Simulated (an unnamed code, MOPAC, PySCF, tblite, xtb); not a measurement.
System: Li₃, doublet: collinear Li-Li-Li surface. Scanned: first Li-Li distance and second Li-Li distance.

- GFN2-xTB, 300 K electronic temperature (tblite)
- UHF/def2-SVP (PySCF)
- FCI/aug-cc-pVDZ = unnamed code with full CI/aug-cc-pVDZ, frozen core
- UHF/aug-cc-pVDZ (unnamed code)
- MP2/aug-cc-pVDZ = MP2 on UHF/aug-cc-pVDZ, frozen core run with the unnamed code
- CCSD/aug-cc-pVDZ = CCSD on UHF/aug-cc-pVDZ, frozen core run with the unnamed code
- CCSD(T)/aug-cc-pVDZ = unnamed code with CCSD(T) on UHF/aug-cc-pVDZ, frozen core
- UKS-B3LYP/aug-cc-pVDZ = unrestricted B3LYP/aug-cc-pVDZ run with the unnamed code
- UKS-PBE/aug-cc-pVDZ = unnamed code with unrestricted PBE/aug-cc-pVDZ
- PM6, unrestricted, heats of formation (MOPAC)
- PM3, unrestricted, heats of formation (MOPAC)
- GFN1-xTB (xtb)
- UKS-B3LYP/6-31G* = unrestricted B3LYP/6-31G*, spherical d in PySCF
- UKS-LDA (SVWN5)/6-31G* = unrestricted LDA (SVWN5)/6-31G*, spherical d in PySCF
- UHF/STO-3G = unrestricted Hartree-Fock/STO-3G run with PySCF 2.14.0
- UKS-M06-2X/6-31G* = unrestricted M06-2X/6-31G*, spherical d run with PySCF

Energies in kcal/mol at chosen points (x: first Li-Li distance (Å); y: second Li-Li distance (Å)), relative to x = 2.85, y = 2.86:

```
method                  (2.27, 5.02)  (2.85, 5.02)  (4.03, 5.70)  (4.37, 2.44)  (5.74, 3.76)  (2.64, 4.35)  (5.06, 5.70)
----------------------  ------------  ------------  ------------  ------------  ------------  ------------  ------------
GFN2-xTB                        16.0          22.0          44.3          13.3          38.5          15.3          65.8
UHF                              8.2           0.7           3.3           4.1           2.5           1.5           4.8
FCI/aug-cc-pVDZ                 10.6           5.7          17.9           6.3          15.0           4.5          25.3
UHF/aug-cc-pVDZ                  6.9           1.4           4.1           3.2           3.4           1.4           5.5
MP2/aug-cc-pVDZ                 12.2           5.0          14.0           7.5          12.5           4.9          17.0
CCSD/aug-cc-pVDZ                 9.9           5.1          17.2           5.8          14.3           4.1          24.6
CCSD(T)/aug-cc-pVDZ             10.3           5.5          17.7           6.1          14.8           4.3          25.1
UKS-B3LYP/aug-cc-pVDZ           12.1           7.4          19.7           7.7          17.0           6.0          25.7
UKS-PBE/aug-cc-pVDZ             13.6           8.3          19.7           8.6          17.2           6.6          26.1
PM6                             49.1          50.4           5.3          49.6           5.3          50.1           5.3
PM3                              5.2           5.9          12.8           4.2          11.7           4.4          14.7
GFN1-xTB                        33.7          42.0          75.9          23.1          69.6          25.6         101.8
UKS-B3LYP/6-31G*                12.1           7.2          19.2           7.7          16.5           5.8          25.0
UKS-LDA (SVWN5)/6-31G*          14.2           8.8          21.0           9.0          18.2           6.9          28.3
UHF/STO-3G                      11.6           5.0           9.9           7.4           8.9           4.8          12.4
UKS-M06-2X/6-31G*               13.9           8.5          20.2           8.7          17.6           6.6          27.4
```
